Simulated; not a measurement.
# Se on Pt(100): change of the work function, part 2 of 2

Aim: the work function of Pt(100) at several coverages of Se (hollow site), and the dipole that each adsorbate carries.

Plane-wave DFT, PBE, built-in PAW.

So far, work function, upper face (eV): step 2 (the clean slab) 5.66; step 3 (37 atoms, coverage 0.111 ML, cell 3x3) 5.32; step 4 (17 atoms, coverage 0.25 ML, cell 2x2) 4.92.

## Step 5: Adsorbate added, k-mesh 6×6×1, coverage 0.5 ML

System of this step: Se/Pt(100). The cell holds 18 atoms: 16 Pt and 2 Se. Its edges and angles: a = 5.544 Å, b = 5.544 Å, c = 25.702 Å, α = 90.0°, β = 90.0°, γ = 90.0°. Vacuum lies along c.

File input.yaml:

```yaml
crystal:
  lattice:
    - [5.5437171646, 0.0, 0.0]
    - [0.0, 5.5437171646, 0.0]
    - [0.0, 0.0, 25.7023289771]
  atoms:
    - { symbol: Pt, position: [0.25, 0.25, 0.3501628202] }
    - { symbol: Pt, position: [0.0, 0.0, 0.426420501] }
    - { symbol: Pt, position: [0.25, 0.25, 0.5044312626] }
    - { symbol: Pt, position: [0.0, 0.0, 0.581211683] }
    - { symbol: Pt, position: [0.25, 0.75, 0.3501628202] }
    - { symbol: Pt, position: [0.0, 0.5, 0.426420501] }
    - { symbol: Pt, position: [0.25, 0.75, 0.5044312626] }
    - { symbol: Pt, position: [0.0, 0.5, 0.581211683] }
    - { symbol: Pt, position: [0.75, 0.25, 0.3501628202] }
    - { symbol: Pt, position: [0.5, 0.0, 0.426420501] }
    - { symbol: Pt, position: [0.75, 0.25, 0.5044312626] }
    - { symbol: Pt, position: [0.5, 0.0, 0.581211683] }
    - { symbol: Pt, position: [0.75, 0.75, 0.3501628202] }
    - { symbol: Pt, position: [0.5, 0.5, 0.426420501] }
    - { symbol: Pt, position: [0.75, 0.75, 0.5044312626] }
    - { symbol: Pt, position: [0.5, 0.5, 0.581211683] }
    - { symbol: Se, position: [0.25, 0.25, 0.6498371798] }
    - { symbol: Se, position: [0.75, 0.75, 0.6498371798] }
kpoints:
  mp_grid: { grid: [6, 6, 1] }
hamiltonian:
  xc: pbe
scf:
  occupations: { method: fermi_dirac, width: 0.1 }
  convergence: { dr2_threshold: 1.0e-08 }
efield:
  axis: 3
  dipole_correction: true
  ramp_position: 0.97
  ramp_width: 0.06
relax:
  f_tol: 0.02
  max_steps: 60
  constraints: [{ sites: [0, 1, 4, 5, 8, 9, 12, 13] }]
output:
  dos: { projected: true, e_range: [-8, 4] }
  write_potential: true
  write_density: true
  volumetric_format: npy
  elf: true
```

Started as:

```
> dft run input.yaml --threads 4 --pin off --max-ram 16384MiB --backend cpu --events-out ev --progress --plain --runs-dir out
```

Wall time 2.9 min (4 threads of Arm Neoverse V1, shared host); peak memory 3.7 GiB; 11 min of CPU time.

Relaxation path:

```
step  energy less that of the first step (eV)  largest force component (eV/Å)
   1                                   0.0000                          1.7307
   2                                  -0.5406                          0.8541
   3                                  -0.6141                          0.0179
```

The run keeps the 16 symmetry operations that it works with, so distortions that break them were not tested.

The atoms that moved most (Å):

```
atom     dx     dy      dz  length
 Pt4  0.000  0.000   0.132   0.132
 Pt8  0.000  0.000   0.132   0.132
Pt16  0.000  0.000   0.132   0.132
Pt12  0.000  0.000   0.132   0.132
 Pt3  0.000  0.000   0.092   0.092
Pt15  0.000  0.000   0.092   0.092
Se18  0.000  0.000  -0.081   0.081
Se17  0.000  0.000  -0.081   0.081
```

Final coordinates:

```cif
data_structure
_symmetry_space_group_name_H-M 'P 1'
_symmetry_Int_Tables_number 1
_cell_length_a 5.5437
_cell_length_b 5.5437
_cell_length_c 25.7023
_cell_angle_alpha 90.000
_cell_angle_beta 90.000
_cell_angle_gamma 90.000
_cell_volume 789.90
loop_
_atom_site_label
_atom_site_type_symbol
_atom_site_fract_x
_atom_site_fract_y
_atom_site_fract_z
_atom_site_occupancy
Pt1 Pt 0.25000 0.25000 0.35016 1
Pt2 Pt 0.00000 0.00000 0.42642 1
Pt3 Pt 0.25000 0.25000 0.50801 1
Pt4 Pt 0.00000 0.00000 0.58635 1
Pt5 Pt 0.25000 0.75000 0.35016 1
Pt6 Pt 0.00000 0.50000 0.42642 1
Pt7 Pt 0.25000 0.75000 0.50237 1
Pt8 Pt 0.00000 0.50000 0.58635 1
Pt9 Pt 0.75000 0.25000 0.35016 1
Pt10 Pt 0.50000 0.00000 0.42642 1
Pt11 Pt 0.75000 0.25000 0.50237 1
Pt12 Pt 0.50000 0.00000 0.58635 1
Pt13 Pt 0.75000 0.75000 0.35016 1
Pt14 Pt 0.50000 0.50000 0.42642 1
Pt15 Pt 0.75000 0.75000 0.50801 1
Pt16 Pt 0.50000 0.50000 0.58635 1
Se17 Se 0.25000 0.25000 0.64670 1
Se18 Se 0.75000 0.75000 0.64670 1
```

The relaxation took 3 steps and lowered the energy by 0.61 eV; the largest force on the free atoms ends at 0.018 eV/Å.

The covered face has 4.23 eV, -1.42 eV against the clean one; the bare back face has moved by +0.05 eV, a measure of how thin the slab is.

## Step 6: Adsorbate added, k-mesh 12×12×1, coverage 1 ML

System of this step: Se/Pt(100). The cell holds 5 atoms: 4 Pt and 1 Se. Its edges and angles: a = 2.772 Å, b = 2.772 Å, c = 25.702 Å, α = 90.0°, β = 90.0°, γ = 90.0°. Vacuum lies along c.

input.yaml, the sections that differ from step 5:

```yaml
crystal:
  lattice:
    - [2.7718585823, 0.0, 0.0]
    - [0.0, 2.7718585823, 0.0]
    - [0.0, 0.0, 25.7023289771]
  atoms:
    - { symbol: Pt, position: [0.5, 0.5, 0.3501628202] }
    - { symbol: Pt, position: [0.0, 0.0, 0.426420501] }
    - { symbol: Pt, position: [0.5, 0.5, 0.5044312626] }
    - { symbol: Pt, position: [0.0, 0.0, 0.581211683] }
    - { symbol: Se, position: [0.5, 0.5, 0.6498371798] }
kpoints:
  mp_grid: { grid: [12, 12, 1] }
relax:
  f_tol: 0.02
  max_steps: 60
  constraints: [{ sites: [0, 1] }]
output:
  write_potential: true
  write_density: true
  volumetric_format: npy
# hamiltonian, scf, efield: as in step 5
```

It took 31 s on 4 threads; peak memory 0.63 GiB; 2 min of CPU time.

Relaxation path:

```
step  energy less that of the first step (eV)  largest force component (eV/Å)
   1                                   0.0000                          1.2324
   2                                  -0.1304                          0.5372
   3                                  -0.1651                          0.1549
   4                                  -0.1674                          0.0105
```

The run keeps the 8 symmetry operations that it works with, so distortions that break them were not tested.

The atoms that moved most (Å):

```
atom     dx     dy     dz  length
 Se5  0.000  0.000  0.345   0.345
 Pt4  0.000  0.000  0.095   0.095
 Pt3  0.000  0.000  0.018   0.018
```

The relaxed structure:

```
Pt Se
1.0
     2.77186    0.00000    0.00000
     0.00000    2.77186    0.00000
     0.00000    0.00000   25.70233
Pt Se
4 1
Direct
  0.50000 0.50000 0.35016
  0.00000 0.00000 0.42642
  0.50000 0.50000 0.50515
  0.00000 0.00000 0.58492
  0.50000 0.50000 0.66327
```

Running mean over 1.96 Å of the planar mean; the ramp of the sawtooth is left out. Table of electron's electrostatic potential energy less the Fermi level by z:

```
z (Å)  electron's electrostatic potential energy less the Fermi level (eV)
  3.0                                                                 5.71
  3.5                                                                 5.71
  4.0                                                                 5.71
  4.5                                                                 5.71
  5.0                                                                 5.70
  5.5                                                                 5.70
  6.0                                                                 5.66
  6.5                                                                 5.53
  7.0                                                                 5.01
  7.5                                                                 2.62
  8.0                                                                -3.00
  8.5                                                                -8.74
  9.0                                                                -11.3
  9.5                                                                -11.8
 10.0                                                                -12.0
 10.5                                                                -12.0
 11.0                                                                -12.0
 11.5                                                                -11.6
 12.0                                                                -11.4
 12.5                                                                -11.7
 13.0                                                                -12.0
 13.5                                                                -11.5
 14.0                                                                -11.1
 14.5                                                                -11.5
 15.0                                                                -12.1
 15.5                                                                -11.6
 16.0                                                                -9.09
 16.5                                                                -6.37
 17.0                                                                -5.58
 17.5                                                                -3.93
 18.0                                                                -1.08
 18.5                                                                 1.81
 19.0                                                                 3.72
 19.5                                                                 4.21
 20.0                                                                 4.32
 20.5                                                                 4.35
 21.0                                                                 4.35
 21.5                                                                 4.36
 22.0                                                                 4.36
 22.5                                                                 4.36
```

The relaxation took 4 steps and lowered the energy by 0.17 eV; the largest force on the free atoms ends at 0.010 eV/Å.

The covered face has 4.36 eV, -1.30 eV against the clean one; the bare back face has moved by +0.05 eV, a measure of how thin the slab is.

## Step 7: Work function against coverage

This step: plane-wave DFT, PBE, built-in PAW; work function against coverage.

The runs are now put side by side.

Numbers from this step:

* work function of the clean face: 5.655 eV
* largest change of the work function: -1.425 eV

Table of work function of the covered face by coverage:

```
coverage (adsorbates/nm²)  work function of the covered face (eV)
                     0.00                                    5.66
                     1.45                                    5.32
                     3.25                                    4.92
                     6.51                                    4.23
                    13.02                                    4.36
```

The dipole per adsorbate comes from the change of the cell's dipole. Coverage, by row:

```
coverage (1/nm²)  coverage (ML)  work function (eV)  change (eV)  dipole per adsorbate, positive end outwards (debye)  mean height of the added atoms over the highest substrate atom (Å)
           1.446         0.1111                5.32      -0.3351                                                0.636                                                               1.442
           3.254           0.25               4.916      -0.7397                                                0.623                                                               1.476
           6.508            0.5                4.23       -1.425                                                0.601                                                               1.551
           13.02              1               4.356       -1.299                                                0.276                                                               2.014
```

## Step 8: Outcome

| Property | Result |
| --- | --- |
| work function of the clean face | 5.66 eV |
| work function at 0.11 ML | 5.32 eV |
| work function at 0.25 ML | 4.92 eV |
| work function at 0.5 ML | 4.23 eV |
| work function at 1 ML | 4.36 eV |
| dipole per adsorbate at 0.11 ML, positive end outwards | 0.64 D |

Se lowers the work function of Pt(100) at the lowest coverage, by 0.34 eV: the adsorbate layer has its positive end outwards. The dipole per adsorbate falls from 0.64 to 0.28 D as the layer fills. Neighbouring dipoles depolarise each other, and heights and bonding change with coverage too. The work function passes a minimum near 0.5 ML among the coverages run and rises again. An electronegative adsorbate that lowers the work function shows that charge transfer alone doesn't fix the sign: the pushed-back electron tail of the metal and the adsorbate's own polarisation count too. At the highest coverage the adsorbates are pressed to about 2.8 Å, closer than unbonded atoms of this kind usually come, so a real layer may not reach it. The slab has 4 layers, at the tabulated experimental lattice constant, one starting site was run, and quantum-size effects of a slab this thin can reach one or two tenths of an eV.

[Logs are printed without paths, hosts, clocks, repeated set-up lines and the standing remarks that a program may print on its own settings, such as how far it seeks lower states.]

[Hosts, paths, dates, database ids (printed as entryN), source tags and the programs' standing remarks are cut or masked in the printed files.]

[Maps of the electrostatic potential energy from the program leave out the sawtooth potential of an applied field or a dipole correction, so their vacuum need not be flat; planar profiles and work functions include it.]
